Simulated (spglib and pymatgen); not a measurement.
Simulated powder pattern, Cu Kα1, λ = 1.54056 Å (kinematic, ideal powder, no thermal factors, no anomalous dispersion; the 14 strongest lines at most, above 1 %, up to 2θ = 90°):

| 2θ (°) | I/Imax (%) |
|---|---|
| 28.34 | 100 |
| 32.84 | 52 |
| 47.13 | 39 |
| 55.92 | 47 |
| 58.64 | 14 |
| 68.86 | 6.3 |
| 76.07 | 19 |
| 78.42 | 18 |
| 87.66 | 14 |

Q: Pick the candidate that matches the pattern.
A) Yb, Fm-3m (No. 225), a = b = c = 5.4493 Å, α = β = γ = 90.00°
B) Yb, Im-3m (No. 229), a = b = c = 4.3030 Å, α = β = γ = 90.00°
C) Yb, P6₃/mmc (No. 194), a = b = 3.8529 Å, c = 6.3770 Å, α = β = 90.00°, γ = 120.00°

A: A, Yb, Fm-3m (No. 225), a = b = c = 5.4493 Å, α = β = γ = 90.00°

Other candidates: Yb, DFT-relaxed, Materials Project mp-71; Yb, DFT-relaxed, Materials Project mp-141.

Coordinates from mp-162 of the Materials Project (computed, not measured). (spglib and pymatgen; tolerance 0.01 Å.)
